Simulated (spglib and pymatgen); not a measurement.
# GdSi2Rh3 structure problem

A powder of GdSi$_{2}$Rh$_{3}$ is hexagonal.

Simulated powder pattern, Cu Kα, λ = 1.54184 Å (kinematic, ideal powder, no thermal factors, no anomalous dispersion; the 18 strongest lines at most, above 1 %, up to 2θ = 90°):

```
2θ (°)  I/Imax (%)
------  ----------
24.39          6.2
30.84           93
32.48          8.4
37.68          100
41.04           80
45.40           21
49.99           21
56.93           32
60.89          2.9
63.81           21
64.26           40
68.02           24
76.54           13
80.46           11
81.70          5.7
85.62          3.1
87.70          9.1
89.02           24
```

Index the lines and give the lattice centring and cell parameters.

Centring P, a = 5.513 Å, b = 5.513 Å, c = 3.649 Å, α = 90.00°, β = 90.00°, γ = 120.00°. Lines: 24.39° (0001), 30.84° (1 0 -1 1), 32.48° (1 1 -2 0), 37.68° (2 0 -2 0), 41.04° (1 1 -2 1), 45.40° (2 0 -2 1), 49.99° (0002), 56.93° (2 1 -3 1), 60.89° (1 1 -2 2), 63.81° (3 0 -3 1), 64.26° (2 0 -2 2), 68.02° (2 2 -4 0), 76.54° (3 1 -4 1), 80.46° (4 0 -4 0), 81.70° (1 0 -1 3), 85.62° (4 0 -4 1), 87.70° (1 1 -2 3), 89.02° (2 2 -4 2). The structure behind the pattern has space group P6/mmm (No. 191); the lines alone need not fix it.

The structure is the DFT-relaxed one (GGA, GGA+U or r2SCAN) of Materials Project entry mp-622508. (spglib and pymatgen; tolerance 0.01 Å.)
